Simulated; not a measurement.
# Li on Re(0001): change of the work function, part 3 of 5

How does Li on the hcp site change the work function of Re(0001) as the layer fills?

Plane-wave DFT, PBE, built-in PAW (the session's first sound run).

So far, work function, upper face (eV): step 2 (the clean slab) 4.98; step 3 (17 atoms, coverage 0.25 ML, cell 2x2) 2.19.

## 4. Adsorbate added, k-mesh 6×6×1, coverage 0.5 ML

System of this step: Li/Re(0001). The cell holds 18 atoms: 16 Re and 2 Li. Its edges and angles: a = 5.520 Å, b = 5.520 Å, c = 27.125 Å, α = 90.0°, β = 90.0°, γ = 60.0°. Vacuum lies along c.

Another coverage, to see how the dipoles act on each other as their distance changes.

input.yaml

```yaml
crystal:
  lattice:
    - [5.5199999999, 0.0, 0.0]
    - [2.76, 4.7804602288, 0.0]
    - [0.0, 0.0, 27.1252563103]
  atoms:
    - { symbol: Re, position: [0.3333333333, 0.3333333333, 0.3317940998] }
    - { symbol: Re, position: [0.0, 0.0, 0.4139573788] }
    - { symbol: Re, position: [0.3333333333, 0.3333333333, 0.4996401254] }
    - { symbol: Re, position: [0.0, 0.0, 0.5775816992] }
    - { symbol: Re, position: [0.3333333333, 0.8333333333, 0.3317940998] }
    - { symbol: Re, position: [0.0, 0.5, 0.4139573788] }
    - { symbol: Re, position: [0.3333333333, 0.8333333333, 0.4996401254] }
    - { symbol: Re, position: [0.0, 0.5, 0.5775816992] }
    - { symbol: Re, position: [0.8333333333, 0.3333333333, 0.3317940998] }
    - { symbol: Re, position: [0.5, 0.0, 0.4139573788] }
    - { symbol: Re, position: [0.8333333333, 0.3333333333, 0.4996401254] }
    - { symbol: Re, position: [0.5, 0.0, 0.5775816992] }
    - { symbol: Re, position: [0.8333333333, 0.8333333333, 0.3317940998] }
    - { symbol: Re, position: [0.5, 0.5, 0.4139573788] }
    - { symbol: Re, position: [0.8333333333, 0.8333333333, 0.4996401254] }
    - { symbol: Re, position: [0.5, 0.5, 0.5775816992] }
    - { symbol: Li, position: [0.3333333333, 0.3333333333, 0.6682059002] }
    - { symbol: Li, position: [0.8333333333, 0.3333333333, 0.6682059002] }
kpoints:
  mp_grid: { grid: [6, 6, 1] }
hamiltonian:
  xc: pbe
scf:
  occupations: { method: fermi_dirac, width: 0.1 }
  convergence: { dr2_threshold: 1.0e-08 }
efield:
  axis: 3
  dipole_correction: true
  ramp_position: 0.97
  ramp_width: 0.06
relax:
  f_tol: 0.02
  max_steps: 60
  constraints: [{ sites: [0, 1, 4, 5, 8, 9, 12, 13] }]
output:
  bader: true
  dos: { projected: true, e_range: [-8, 4] }
  write_potential: true
  write_density: true
  volumetric_format: npy
```

Launch:

```
> dft run input.yaml --threads 4 --pin off --max-ram 6144MiB --backend cpu --events-out ev --progress --plain --runs-dir out
```

Numbers of over 12 decimals in the logs are rounded to 6 here.

Log:

```text
[...]
Crystal: 18 atoms, lattice volume = 715.785 Å³
Basis set: ecut = 420 eV, 13945 PW (Γ), exchange–correlation on 80×80×384 points (8 copies of the dense FFT grid, shifted against one another)
Bands: 148, of which v1, the nominal top of the filled ones, is band 123 counted from 1 (122 counted from 0)
Symmetry: 4 space group operations
[...]
k-points: 13 of 36 (time reversal used)
[...]
SCF iter   1: F=—  HF=-174291.497617 eV  |F-HF|=—  |Δ(HF+E_count)|=         —  Δρ=1.02e-2  dr2=3.64e1  ethr=1.77e-3  p=0.573 e·Å  D=1.45e-1 V/Å  ΔV_dip=-3.93 eV  dr2_dipole=2.55e1  V_vac-E_F(+/−)=1.32/5.25 eV  ⟨swp⟩=9.4  Hψ=9055  notcnv=0
[...]
SCF iter  12: F=-174290.739978 eV  HF=-174290.739978 eV  |F-HF|=5.62e-9  |Δ(HF+E_count)|=   2.32e-8  Δρ=4.52e-7  dr2=3.31e-9  ethr=4.07e-12  p=0.360 e·Å  D=9.09e-2 V/Å  ΔV_dip=-2.47 eV  dr2_dipole=1.60e-11  V_vac-E_F(+/−)=2.62/5.08 eV  ⟨swp⟩=13.8  Hψ=13601  notcnv=0
SCF 1 converged in 12 iterations: F = -174290.739978 eV  dr2 = 3.31e-9
[...]
relax step   1: F+E_penalty+E_count = -174290.73997767 eV  Δ(F+E_penalty+E_count) = +0.000e0 eV  max|allowed force component| = 4.543e-1 eV/Å  Δτ_max = 0.0000 Å  (12 SCF iters, accepted)
[...]
SCF iter  11: F=-174290.833638 eV  HF=-174290.833638 eV  |F-HF|=3.75e-9  |Δ(HF+E_count)|=   1.88e-8  Δρ=4.30e-7  dr2=7.19e-9  ethr=4.07e-12  p=0.397 e·Å  D=1.00e-1 V/Å  ΔV_dip=-2.72 eV  dr2_dipole=1.04e-9  V_vac-E_F(+/−)=2.36/5.08 eV  ⟨swp⟩=13.5  Hψ=14324  notcnv=0
SCF 2 converged in 11 iterations: F = -174290.833638 eV  dr2 = 7.19e-9
relax step   2: F+E_penalty+E_count = -174290.83363812 eV  Δ(F+E_penalty+E_count) = -9.366e-2 eV  max|allowed force component| = 3.734e-1 eV/Å  Δτ_max = 0.1990 Å  (11 SCF iters, accepted)
SCF iter   1: F=—  HF=-174290.881410 eV  |F-HF|=—  |Δ(HF+E_count)|=         —  Δρ=3.53e-3  dr2=6.82e-1  ethr=2.72e-3  p=0.397 e·Å  D=1.00e-1 V/Å  ΔV_dip=-2.72 eV  dr2_dipole=1.00e-1  V_vac-E_F(+/−)=2.36/5.08 eV  ⟨swp⟩=3.7  Hψ=3550  notcnv=0  defer=7
[...]
SCF iter  11: F=-174290.855920 eV  HF=-174290.855920 eV  |F-HF|=4.98e-9  |Δ(HF+E_count)|=   5.97e-9  Δρ=4.22e-7  dr2=7.09e-9  ethr=4.07e-12  p=0.390 e·Å  D=9.85e-2 V/Å  ΔV_dip=-2.67 eV  dr2_dipole=1.25e-9  V_vac-E_F(+/−)=2.40/5.07 eV  ⟨swp⟩=13.2  Hψ=13638  notcnv=0
SCF 3 converged in 11 iterations: F = -174290.855920 eV  dr2 = 7.09e-9
relax step   3: F+E_penalty+E_count = -174290.85591989 eV  Δ(F+E_penalty+E_count) = -2.228e-2 eV  max|allowed force component| = 8.273e-2 eV/Å  Δτ_max = 0.0552 Å  (11 SCF iters, accepted)
[...]
relax step   4: F+E_penalty+E_count = -174290.85997110 eV  Δ(F+E_penalty+E_count) = -4.051e-3 eV  max|allowed force component| = 4.062e-2 eV/Å  Δτ_max = 0.0433 Å  (9 SCF iters, accepted)
[...]
relax step   5: F+E_penalty+E_count = -174290.86255817 eV  Δ(F+E_penalty+E_count) = -2.587e-3 eV  max|allowed force component| = 8.563e-2 eV/Å  Δτ_max = 0.0830 Å  (9 SCF iters, accepted)
[...]
relax step   6: F+E_penalty+E_count = -174290.86388276 eV  Δ(F+E_penalty+E_count) = -1.325e-3 eV  max|allowed force component| = 1.445e-2 eV/Å  Δτ_max = 0.0536 Å  (9 SCF iters, accepted)
SCF iter   1: F=—  HF=-174290.863327 eV  |F-HF|=—  |Δ(HF+E_count)|=         —  Δρ=4.74e-4  dr2=5.17e-3  ethr=2.15e-5  p=0.392 e·Å  D=9.91e-2 V/Å  ΔV_dip=-2.69 eV  dr2_dipole=1.34e-4  V_vac-E_F(+/−)=2.39/5.08 eV  ⟨swp⟩=2.8  Hψ=3421  notcnv=0  defer=5
[...]
SCF iter   8: F=-174290.864173 eV  HF=-174290.864173 eV  |F-HF|=2.62e-9  |Δ(HF+E_count)|=   9.60e-8  Δρ=7.77e-7  dr2=9.74e-9  ethr=4.07e-12  p=0.393 e·Å  D=9.94e-2 V/Å  ΔV_dip=-2.70 eV  dr2_dipole=3.29e-11  V_vac-E_F(+/−)=2.38/5.08 eV  ⟨swp⟩=10.9  Hψ=15596  notcnv=0
SCF 7 converged in 8 iterations: F = -174290.864173 eV  dr2 = 9.74e-9
relax step   7: F+E_penalty+E_count = -174290.86417347 eV  Δ(F+E_penalty+E_count) = -2.907e-4 eV  max|allowed force component| = 6.395e-3 eV/Å  Δτ_max = 0.0397 Å  (8 SCF iters, accepted)
[...]
SCF converged after 8 iterations
Free energy (F): -174290.864173 eV
[...]
Internal energy: -174290.430449 eV  (E = F + TS)
E sigma→0 (E₀):  -174290.647311 eV
Entropy (-TS):   -0.433725 eV (-24.096 meV/atom)
Fermi energy:    5.740317 eV
Dipole field:    D = 0.099433 V/Å  (p = 0.393326 e·Å, saw-weighted, corrected)
Work function:   Φ+ = 2.3800 eV   Φ− = 5.0772 eV
[...]
--- Forces (eV/Å), atoms counted from 1 ---
  atom   1  Re    -0.00000000    -0.00714613     1.26303377
  atom   2  Re    -0.00000000    -0.01749785    -1.30757683
  atom   3  Re     0.00000000     0.00039577    -0.00190014
  atom   4  Re    -0.00000000    -0.00068047    -0.00540504
  atom   5  Re     0.00000000     0.00669697     1.31813504
  atom   6  Re     0.00000000     0.01869767    -1.26965405
  atom   7  Re     0.00000000     0.00063231     0.00639490
  atom   8  Re    -0.00000000    -0.00196481    -0.00264065
  atom   9  Re    -0.00000000    -0.00714613     1.26303377
  atom  10  Re    -0.00000000    -0.01749785    -1.30757683
  atom  11  Re     0.00000000     0.00039577    -0.00190014
  atom  12  Re    -0.00000000    -0.00068047    -0.00540504
  atom  13  Re     0.00000000     0.00669697     1.31813504
  atom  14  Re     0.00000000     0.01869767    -1.26965405
  atom  15  Re     0.00000000     0.00063231     0.00639490
  atom  16  Re    -0.00000000    -0.00196481    -0.00264065
  atom  17  Li     0.00000000     0.00086188    -0.00038051
  atom  18  Li     0.00000000     0.00086188    -0.00038051
  max |Σ_I F_I| component: 1.30e-5 eV/Å
--- Band table (eV; the first three rows and the last of 13) ---
  k-point 0: bands = [... 119 lower, 6.1845, 6.2272, 6.4005, 6.4898, 6.6042, 6.6181, 6.8778, 7.4984, ... 21 higher]
  k-point 1: bands = [... 119 lower, 5.7512, 5.8743, 5.9523, 6.1508, 6.4773, 6.5358, 6.5509, 6.6758, ... 21 higher]
  k-point 2: bands = [... 119 lower, 5.2659, 5.2940, 5.3389, 5.3418, 5.5306, 5.6508, 6.0608, 6.3210, ... 21 higher]
  k-point 12: bands = [... 119 lower, 5.2288, 5.4169, 5.4437, 5.4889, 5.8229, 5.8316, 6.0522, 6.1935, ... 21 higher]
--- Relaxed structure (7 steps of the walk, 7 accepted, 0 SCFs on fresh bases) ---
  F+E_penalty+E_count = -174290.86417347 eV   max|allowed force component| = 6.395e-3 eV/Å
  atoms:
    - { symbol: Re, position: [0.333333, 0.333333, 0.331794] }
    - { symbol: Re, position: [-1.7732728865181672e-17, 0.0, 0.4139573788] }
    - { symbol: Re, position: [0.333427, 0.333146, 0.499723] }
    - { symbol: Re, position: [0.00112033, -0.00224066, 0.579061] }
    - { symbol: Re, position: [0.333333, 0.833333, 0.331794] }
    - { symbol: Re, position: [-5.551115123125783e-17, 0.500000, 0.4139573788] }
    - { symbol: Re, position: [0.332519, 0.834963, 0.499689] }
    - { symbol: Re, position: [-0.000887009, 0.501774, 0.577039] }
    - { symbol: Re, position: [0.83333333335, 0.333333, 0.331794] }
    - { symbol: Re, position: [0.5, 0.0, 0.4139573788] }
    - { symbol: Re, position: [0.833427, 0.333146, 0.499723] }
    - { symbol: Re, position: [0.501120, -0.00224066, 0.579061] }
    - { symbol: Re, position: [0.833333, 0.833333, 0.331794] }
    - { symbol: Re, position: [0.500000, 0.500000, 0.4139573788] }
    - { symbol: Re, position: [0.832519, 0.834963, 0.499689] }
    - { symbol: Re, position: [0.499113, 0.501774, 0.577039] }
    - { symbol: Li, position: [0.303083, 0.393835, 0.660642] }
    - { symbol: Li, position: [0.803083, 0.393835, 0.660642] }
--- Bader charges: 18 sites ---
  site symbol  charge [e]  shift [e]
     0     Re     -0.0695     0.0001
     1     Re      0.0583     0.0001
     2     Re      0.0623     0.0002
     3     Re     -0.2655     0.0004
     4     Re     -0.0676     0.0001
     5     Re      0.0596     0.0001
     6     Re      0.0721     0.0002
     7     Re     -0.6355     0.0006
     8     Re     -0.0695     0.0001
     9     Re      0.0583     0.0001
    10     Re      0.0623     0.0002
    11     Re     -0.2655     0.0004
    12     Re     -0.0676     0.0001
    13     Re      0.0596     0.0001
    14     Re      0.0721     0.0002
    15     Re     -0.6355     0.0006
    16     Li      0.7857     0.0006
    17     Li      0.7857     0.0006
  estimated error of the sums over rays = 7.5e-4 e
```

Run time: 6.2 min. Hardware: 4 threads of Arm Neoverse V1, shared host; peak memory 2.9 GiB; 24 min of CPU time.

The steps of the relaxation:

```
step  energy less that of the first step (eV)  largest force component (eV/Å)
   1                                   0.0000                          0.4543
   2                                  -0.0937                          0.3734
   3                                  -0.1159                          0.0827
   4                                  -0.1200                          0.0406
   5                                  -0.1226                          0.0856
   6                                  -0.1239                          0.0145
   7                                  -0.1242                          0.0064
```

Forces are held to the 4 operations that the run works with; a distortion that breaks them can't arise in this run.

The atoms that moved most (Å):

```
atom     dx      dy      dz  length
Li18  0.000   0.289  -0.205   0.355
Li17  0.000   0.289  -0.205   0.355
 Re4  0.000  -0.011   0.040   0.042
Re12  0.000  -0.011   0.040   0.042
 Re8  0.000   0.008  -0.015   0.017
Re16  0.000   0.008  -0.015   0.017
 Re7  0.000   0.008   0.001   0.008
Re15  0.000   0.008   0.001   0.008
```

Final coordinates:

```
Re Li
1.0
     5.52000    0.00000    0.00000
     2.76000    4.78046    0.00000
     0.00000    0.00000   27.12526
Re Li
16 2
Direct
  0.33333 0.33333 0.33179
  0.00000 0.00000 0.41396
  0.33343 0.33315 0.49972
  0.00112 0.99776 0.57906
  0.33333 0.83333 0.33179
  0.00000 0.50000 0.41396
  0.33252 0.83496 0.49969
  0.99911 0.50177 0.57704
  0.83333 0.33333 0.33179
  0.50000 0.00000 0.41396
  0.83343 0.33315 0.49972
  0.50112 0.99776 0.57906
  0.83333 0.83333 0.33179
  0.50000 0.50000 0.41396
  0.83252 0.83496 0.49969
  0.49911 0.50177 0.57704
  0.30308 0.39383 0.66064
  0.80308 0.39383 0.66064
```

Numbers from this step:

* energy at zero smearing: -174290.6473 eV
* work function, upper face: 2.380 eV
* work function, lower face: 5.077 eV
* dipole along the normal: 0.3933 e·Å
* step between the vacuum levels: -2.697 eV

The density of states has structure finer than the step of the table below, so its rows give means over 0.5 eV, whole bins alone (the curve runs from -8 to 1.98 eV). Peaks (eV: height): -5.68: 37.1, -4.93: 31.9, -3.76: 35.8, -2.50: 33.4, -2.26: 43.5, -1.35: 38.4, -0.30: 66.6.

Table of density of states by energy, zero at the Fermi level; means over each step:

```
energy (eV)  density of states (states/eV a cell)
       -7.5                                  2.07
       -7.0                                  2.04
       -6.5                                  5.61
       -6.0                                  9.46
       -5.5                                  14.1
       -5.0                                  18.4
       -4.5                                  11.9
       -4.0                                  16.5
       -3.5                                  15.2
       -3.0                                  12.3
       -2.5                                  18.9
       -2.0                                  19.5
       -1.5                                  26.0
       -1.0                                  24.2
       -0.5                                  23.4
        0.0                                  12.0
        0.5                                  13.9
        1.0                                  15.6
        1.5                                  14.6
```

Projected DOS per atom over height of the atomic layer and energy from the Fermi level. Layers: Re4 Re4 Re4 Re4 Li2 from below.

Ten even steps from '0' (0.01 states/eV) to '9' (2.12 states/eV), each cell a mean:
```
54351
42231
53341
22232
43331
76550
75570
95790
54460
76460
23230
45440
45440
44440
34330
45540
24530
13420
11110
00000
00000
00000
```
Columns: height of the atomic layer (Å) from 9 to 17.9; rows upwards: energy from the Fermi level (eV) from -7.96 to 1.95.

The relaxation took 7 steps and lowered the energy by 0.12 eV; the largest force on the free atoms ends at 0.0064 eV/Å.

The covered face has 2.38 eV, -2.60 eV against the clean one; the bare back face has moved by -0.05 eV, a measure of how thin the slab is.

## 5. The covered slab, k-mesh 12×12×1, coverage 1 ML

System of this step: Li/Re(0001). The cell holds 5 atoms: 4 Re and 1 Li. Its edges and angles: a = 2.760 Å, b = 2.760 Å, c = 27.125 Å, α = 90.0°, β = 90.0°, γ = 60.0°. Vacuum lies along c.

Another coverage, to see how the dipoles act on each other as their distance changes.

input.yaml, the sections that differ from step 4:

```yaml
crystal:
  lattice:
    - [2.76, 0.0, 0.0]
    - [1.38, 2.3902301144, 0.0]
    - [0.0, 0.0, 27.1252563103]
  atoms:
    - { symbol: Re, position: [0.6666666667, 0.6666666667, 0.3317940998] }
    - { symbol: Re, position: [0.0, 0.0, 0.4139573788] }
    - { symbol: Re, position: [0.6666666667, 0.6666666667, 0.4996401254] }
    - { symbol: Re, position: [0.0, 0.0, 0.5775816992] }
    - { symbol: Li, position: [0.6666666667, 0.6666666667, 0.6682059002] }
kpoints:
  mp_grid: { grid: [12, 12, 1] }
relax:
  f_tol: 0.02
  max_steps: 60
  constraints: [{ sites: [0, 1] }]
output:
  bader: true
  write_potential: true
  write_density: true
  volumetric_format: npy
# hamiltonian, scf, efield: as in step 4
```

Log:

```text
[...]
Crystal: 5 atoms, lattice volume = 178.946 Å³
Basis set: ecut = 420 eV, 3469 PW (Γ), exchange–correlation on 40×40×384 points (8 copies of the dense FFT grid, shifted against one another)
Bands: 38, of which v1, the nominal top of the filled ones, is band 32 counted from 1 (31 counted from 0)
Symmetry: 6 space group operations
[...]
- { symbol: Re, position: [-2.1588090214431285e-17, -2.22044604937956e-17, 0.578147] }
    - { symbol: Li, position: [0.666667, 0.666667, 0.663434] }
--- Bader charges: 5 sites ---
  site symbol  charge [e]  shift [e]
     0     Re     -0.0678     0.0001
     1     Re      0.0569     0.0001
     2     Re      0.0543     0.0002
     3     Re     -0.8013     0.0005
     4     Li      0.7580     0.0003
  estimated error of the sums over rays = 4.2e-4 e
[key lines of the parts left out:]
SCF converged after 6 iterations
Free energy (F): -43675.233281 eV
Fermi energy:    5.541430 eV
Dipole field:    D = 0.046819 V/Å  (p = 0.046300 e·Å, saw-weighted, corrected)
Work function:   Φ+ = 3.8091 eV   Φ− = 5.0791 eV
```

Run time: 24 s. Hardware: 4 threads; peak memory 0.49 GiB; 95 s of CPU time.

Relaxation path:

```csv
step,energy less that of the first step (eV),largest force component (eV/Å)
1,0.0000,0.4933
2,0.0077,0.7338
3,-0.0223,0.0506
4,-0.0230,0.0758
5,-0.0233,0.0095
```

Relaxation step 2 was tried and not accepted.

Forces are held to the 6 operations that the run works with; a distortion that breaks them can't arise in this run.

The atoms that moved most (Å):

```
atom     dx     dy      dz  length
 Li5  0.000  0.000  -0.129   0.129
 Re4  0.000  0.000   0.015   0.015
```

Final coordinates:

```xyz
5
Lattice="2.7600 0.0000 0.0000 1.3800 2.3902 0.0000 0.0000 0.0000 27.1253" Properties=species:S:1:pos:R:3
Re    2.7600    1.5935    9.0000
Re    0.0000    0.0000   11.2287
Re    2.7600    1.5935   13.5486
Re    0.0000    0.0000   15.6824
Li    2.7600    1.5935   17.9958
```

Running mean over 2.2287 Å of the planar mean; the ramp of the sawtooth is left out. Electron's electrostatic potential energy less the Fermi level against z:

| z (Å) | electron's electrostatic potential energy less the Fermi level (eV) |
| --- | --- |
| 3.5 | 5.08 |
| 4.0 | 5.08 |
| 4.5 | 5.08 |
| 5.0 | 5.07 |
| 5.5 | 5.05 |
| 6.0 | 4.96 |
| 6.5 | 4.66 |
| 7.0 | 3.58 |
| 7.5 | 0.0398 |
| 8.0 | -6.12 |
| 8.5 | -11.3 |
| 9.0 | -13.0 |
| 9.5 | -13.2 |
| 10.0 | -13.3 |
| 10.5 | -13.4 |
| 11.0 | -13.4 |
| 11.5 | -13.2 |
| 12.0 | -12.6 |
| 12.5 | -12.4 |
| 13.0 | -12.8 |
| 13.5 | -13.4 |
| 14.0 | -14.0 |
| 14.5 | -14.4 |
| 15.0 | -14.2 |
| 15.5 | -13.5 |
| 16.0 | -12.5 |
| 16.5 | -9.55 |
| 17.0 | -5.49 |
| 17.5 | -2.70 |
| 18.0 | -2.00 |
| 18.5 | -1.65 |
| 19.0 | -0.213 |
| 19.5 | 1.80 |
| 20.0 | 2.94 |
| 20.5 | 3.45 |
| 21.0 | 3.67 |
| 21.5 | 3.76 |
| 22.0 | 3.79 |
| 22.5 | 3.80 |
| 23.0 | 3.81 |
| 23.5 | 3.81 |
| 24.0 | 3.81 |

The relaxation took 5 steps and lowered the energy by 0.023 eV; the largest force on the free atoms ends at 0.0095 eV/Å.

The covered face has 3.81 eV, -1.17 eV against the clean one; the bare back face has moved by -0.05 eV, a measure of how thin the slab is.

## 6. Work function against coverage

This step: plane-wave DFT, PBE, built-in PAW; work function against coverage.

The runs are now put side by side.

This step gave:

```
work function of the clean face     : 4.977 eV
largest change of the work function : -2.785 eV
```

Table of work function of the covered face by coverage:

```csv
coverage (adsorbates/nm²),work function of the covered face (eV)
0.00,4.98
3.79,2.19
7.58,2.38
15.16,3.81
```

The dipole per adsorbate comes from the change of the cell's dipole. Coverage, by row:

```
coverage (1/nm²)  coverage (ML)  work function (eV)  change (eV)  dipole per adsorbate, positive end outwards (debye)  mean height of the added atoms over the highest substrate atom (Å)
            3.79           0.25               2.192       -2.785                                                1.922                                                               2.234
           7.579            0.5                2.38       -2.597                                                0.891                                                               2.213
           15.16              1               3.809       -1.168                                                0.196                                                               2.313
```

[end of part 3 of 5]

[Logs are printed without paths, hosts, clocks, repeated set-up lines and the standing remarks that a program may print on its own settings, such as how far it seeks lower states.]

[Hosts, paths, dates, database ids (printed as entryN), source tags and the programs' standing remarks are cut or masked in the printed files.]

[Maps of the electrostatic potential energy from the program leave out the sawtooth potential of an applied field or a dipole correction, so their vacuum need not be flat; planar profiles and work functions include it.]

[The density of states shown here was stored with 400 of the rows of the run's finer table, so its peaks can read low, often by over a quarter, or be missed, and its means over a window can be off by a tenth or more.]
